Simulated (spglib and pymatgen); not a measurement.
Space group Pnma (No. 62); a = 11.8226 Å, b = 3.6442 Å, c = 10.2807 Å, α = 90.00°, β = 90.00°, γ = 90.00°

```tsv
atom	site	symmetry	x	y	z
Yb	4c	.m.	0.2053	0.2500	0.9187
Fe	4c	.m.	0.0125	0.7500	0.2924
Fe	4c	.m.	0.4915	0.2500	0.4064
Fe	4c	.m.	0.1785	0.2500	0.2172
Fe	4c	.m.	0.2022	0.2500	0.6249
Fe	4c	.m.	0.4327	0.2500	0.0364
P	4c	.m.	0.1131	0.2500	0.4209
P	4c	.m.	0.3735	0.2500	0.2360
P	4c	.m.	0.1036	0.7500	0.0992
```

Primitive lattice vectors (Å):
```
11.8226   0.0000   0.0000
 0.0000   3.6442   0.0000
 0.0000   0.0000  10.2807
```

Problem. Give the reciprocal lattice vectors (with 2π) and the volume of the Brillouin zone.

Solution. rows in 1/Å:
```
0.5315  0.0000  0.0000
0.0000  1.7242  0.0000
0.0000  0.0000  0.6112
```

Zone volume 0.5600 Å⁻³.

Problem. Reduce the Γ-centred 4×12×5 Monkhorst–Pack mesh by symmetry and time reversal: how many points are left?

Solution. 63 of 240.

Coordinates from mp-1197850 of the Materials Project (computed, not measured). (spglib and pymatgen; tolerance 0.01 Å.)
